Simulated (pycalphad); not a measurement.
Source of the numbers: pycalphad with the COST 507 light-alloy database (1999); pressure 1 atm. The database dates from 1999; later assessments differ in places, in temperatures and in the compounds included. Kinetics are ignored, which matters at the lower temperatures.

Q: How does the equilibrium phase assembly of Al-0.6Li-0.23Cu (at.%) change on cooling from 1100 K to 400 K?

A: 
```tsv
T (K)	phases above	phases below
932.5	liquid	fcc + liquid
918.7	fcc + liquid	fcc
592.0	fcc	ALCULI_TB + fcc
496.8	ALCULI_TB + fcc	ALCULI_T1 + ALCULI_TB + fcc
469.5	ALCULI_T1 + ALCULI_TB + fcc	ALCULI_T1 + fcc
```
Changes were sought between steps of 25 K, so a narrower field can be missed.

Database names, with the compositions (at.%) that they take in these runs: ALCULI_TB: Al 60 Cu 32 Li 8; ALCULI_T1: Al 50 Li 25 Cu 25.
